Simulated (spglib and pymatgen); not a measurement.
## V₂OF₅: one structure

Here is the system:

```xyz
8
Lattice="5.0678 0.0000 0.0000 -2.4738 4.4617 0.0000 -2.4929 -1.4902 4.4150" Properties=species:S:1:pos:R:3 pbc="T T T"
V      2.6652     1.4841     0.0380
V      0.0490     3.0175     2.3567
O      1.4583    -0.3824     3.4331
F      1.0968     1.8057     1.1987
F     -3.4936     3.2299     3.4790
F      3.0869     0.0194     1.2684
F     -1.4605     2.7316     1.1854
F     -0.4895     1.4832     3.3969
```

Question: Find the space group, the conventional cell and the occupied Wyckoff positions.

Answer: Triclinic, point group 1, Pearson symbol aP8; the primitive cell holds 8 atoms. Sites, in one of the equivalent choices of origin:

Space group P1 (No. 1); a = 5.068 Å, b = 5.102 Å, c = 5.285 Å, α = 91.02°, β = 118.15°, γ = 119.01°

```tsv
atom	site	symmetry	x	y	z
V	1a	1	0.6939	0.3355	0.0086
V	1a	1	0.6894	0.8546	0.5338
O	1a	1	0.7552	0.1740	0.7776
F	1a	1	0.5918	0.4954	0.2715
F	1a	1	0.1801	0.9871	0.7880
F	1a	1	0.7994	0.1003	0.2873
F	1a	1	0.1865	0.7019	0.2685
F	1a	1	0.5696	0.5894	0.7694
```

Coordinates from mp-764744 of the Materials Project (computed, not measured). Analysis: spglib and pymatgen, 0.01 Å.
